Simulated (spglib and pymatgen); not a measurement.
## ErMoO4F structure problem

Space group P2₁/c (No. 14); a = 5.236 Å, b = 12.369 Å, c = 6.683 Å, α = γ = 90.00°, β = 113.33°

```json
[
 {"atom": "Er", "site": "4e", "symmetry": "1", "x": "0.6394", "y": "0.4493", "z": "0.3004"},
 {"atom": "Mo", "site": "4e", "symmetry": "1", "x": "0.0796", "y": "0.6435", "z": "0.1306"},
 {"atom": "O", "site": "4e", "symmetry": "1", "x": "0.3108", "y": "0.5650", "z": "0.0376"},
 {"atom": "O", "site": "4e", "symmetry": "1", "x": "0.2401", "y": "0.3474", "z": "0.0949"},
 {"atom": "O", "site": "4e", "symmetry": "1", "x": "0.1928", "y": "0.7787", "z": "0.2045"},
 {"atom": "O", "site": "4e", "symmetry": "1", "x": "0.0022", "y": "0.5686", "z": "0.3386"},
 {"atom": "F", "site": "4e", "symmetry": "1", "x": "0.4574", "y": "0.0976", "z": "0.0365"}
]
```

**Question.** List the spots of the zero-order Laue zone for the beam along [210].

**Answer.** one of each Friedel pair, out to 0.70 1/Å (kinematic intensities, thin crystal, no double diffraction; above 0.5 % of the strongest):

```tsv
hkl	g (1/Å)	d (Å)	I (%)
1 -2 -1	0.263	3.804	86
1 -2 0	0.263	3.796	71
002	0.326	3.068	48
1 -2 -2	0.349	2.864	22
1 -2 1	0.350	2.853	100
1 -2 -3	0.477	2.095	4.4
1 -2 2	0.479	2.088	1.1
2 -4 -1	0.500	1.998	0.6
2 -4 -2	0.526	1.902	15
2 -4 0	0.527	1.898	16
2 -4 -3	0.596	1.677	9.8
1 -2 -4	0.622	1.608	9.9
1 -2 3	0.624	1.603	5.8
004	0.652	1.534	5.2
2 -4 -4	0.698	1.432	5.5
2 -4 2	0.701	1.427	18
```

Structure: Materials Project mp-556766, relaxed with DFT. Analysis: spglib and pymatgen, 0.01 Å.
